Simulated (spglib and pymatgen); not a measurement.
## Rb in P6₃/mmc

Space group P6₃/mmc (No. 194); a = b = 5.0888 Å, c = 16.8837 Å, α = β = 90.00°, γ = 120.00°

| atom | site | symmetry | x | y | z |
|---|---|---|---|---|---|
| Rb | 2a | -3m. | 0.0000 | 0.0000 | 0.0000 |
| Rb | 2d | -6m2 | 0.6667 | 0.3333 | 0.2500 |

Task: Describe the stacking of atomic layers parallel to (100) and the surface mesh of an ideal cut.

Result: Surface mesh 5.089 Å × 16.884 Å, angle 90.0°, area 85.92 Å². The stacking repeats (up to a lateral shift) every 4.407 Å. Layers (atoms within 0.1 Å grouped), per mesh:

| layer | height (Å) | atoms | gap to next (Å) |
|---|---|---|---|
| 1 | 0.00 | Rb | 1.47 |
| 2 | 1.47 | Rb2 | 1.47 |
| 3 | 2.94 | Rb | 1.47 |

The structure is the DFT-relaxed one (GGA, GGA+U or r2SCAN) of Materials Project entry mp-604321. (spglib and pymatgen; tolerance 0.01 Å.)
